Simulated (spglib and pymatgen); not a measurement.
## KS structure problem

A powder of KS is hexagonal.

Simulated powder pattern, Cu Kα1, λ = 1.54056 Å (kinematic, ideal powder, no thermal factors, no anomalous dispersion; the 18 strongest lines at most, above 1 %, up to 2θ = 90°):

```
2θ (°)  I/Imax (%)
------  ----------
19.36          5.9
20.85           15
25.87          100
28.61           17
35.67          8.2
36.54           77
37.29           50
45.31           16
48.27          7.8
51.54           13
53.19           15
56.60          6.8
59.55           11
65.77          9.6
66.19          8.2
66.26           13
77.65          5.4
89.45          5.4
```

Task: Assign Miller indices and find the cell.

Result: Centring P, a = b = 8.5125 Å, c = 5.8461 Å, α = β = 90.00°, γ = 120.00°. Lines: 19.36° (1 0 -1 1), 20.85° (1 1 -2 0), 25.87° (1 1 -2 1), 28.61° (2 0 -2 1), 35.67° (2 1 -3 1), 36.54° (3 0 -3 0), 37.29° (1 1 -2 2), 45.31° (2 2 -4 1), 48.27° (1 0 -1 3), 51.54° (1 1 -2 3), 53.19° (2 2 -4 2), 56.60° (3 2 -5 1), 59.55° (4 1 -5 1), 65.77° (3 3 -6 0), 66.19° (3 1 -4 3), 66.26° (4 1 -5 2), 77.65° (6 0 -6 0), 89.45° (5 2 -7 2). The structure behind the pattern has space group P-62m (No. 189); the lines alone need not fix it.

The structure is the DFT-relaxed one (GGA, GGA+U or r2SCAN) of Materials Project entry mp-1287. (spglib and pymatgen; tolerance 0.01 Å.)
